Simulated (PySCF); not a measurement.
Gas-phase reaction: 2 LiCl → Li2Cl2

Method: PySCF energies (xtb for GFN2) plus ideal-gas RRHO corrections (1 bar). The comparison is the NASA 1993 polynomial table, which mixes measured and estimated data. † marks an energy on the PBE0/def2-TZVP geometry and frequencies; other levels use their own. CCSD(T) freezes the core. 6-31G* has spherical d functions here. All species are closed-shell singlets. B3LYP is the form with VWN-RPA correlation. For Li the outer core is correlated in a valence basis, which is rough. CCSD(T) isn't extrapolated to the basis-set limit; its ΔH°(298 K) is -239.4 kJ in def2-SVP and -211.3 kJ in def2-TZVPP. The harmonic model lacks anharmonicity and excited electronic states, which grow with temperature; levels with a mode under 35 cm⁻¹ are left out. The table's entry may be an old estimate for Li2Cl2 (not checked at source).

log10 K (1 bar standard state):

```csv
T (K),table,B3LYP/6-31G*,CCSD(T)/def2-TZVPP†,GFN2-xTB
800,6.5,7.0,6.9,4.9
1000,3.8,4.3,4.2,2.7
1600,-0.1,0.3,0.2,-0.6
1800,-0.8,-0.4,-0.5,-1.2
2000,-1.4,-1.0,-1.1,-1.7
```
Ten kJ in ΔG° is worth 0.65 decades in K at 800 K and 0.26 at 2000 K.
